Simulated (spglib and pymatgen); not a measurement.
## YB$_{2}$Ir$_{3}$ structure problem

A powder of YB2Ir3 is hexagonal.

Simulated powder pattern, Co Kα, λ = 1.79026 Å (kinematic, ideal powder, no thermal factors, no anomalous dispersion; the 18 strongest lines at most, above 1 %, up to 2θ = 90°):

| 2θ (°) | I/Imax (%) |
|---|---|
| 21.92 | 16 |
| 33.02 | 37 |
| 38.45 | 2.5 |
| 39.98 | 47 |
| 44.69 | 100 |
| 51.56 | 27 |
| 56.67 | 58 |
| 60.40 | 2.4 |
| 69.26 | 10 |
| 70.58 | 19 |
| 73.63 | 1.4 |
| 79.17 | 8.2 |
| 82.38 | 20 |
| 86.28 | 35 |

Problem. Assign Miller indices and find the cell.

Solution. Centring P, a = b = 5.437 Å, c = 3.150 Å, α = β = 90.00°, γ = 120.00°. Lines: 21.92° (1 0 -1 0), 33.02° (0001), 38.45° (1 1 -2 0), 39.98° (1 0 -1 1), 44.69° (2 0 -2 0), 51.56° (1 1 -2 1), 56.67° (2 0 -2 1), 60.40° (2 1 -3 0), 69.26° (0002), 70.58° (2 1 -3 1), 73.63° (1 0 -1 2), 79.17° (3 0 -3 1), 82.38° (2 2 -4 0), 86.28° (2 0 -2 2). The structure behind the pattern has space group P6/mmm (No. 191); the lines alone need not fix it.

Structure: Materials Project mp-31098, relaxed with DFT. Worked out with spglib and pymatgen to 0.01 Å.
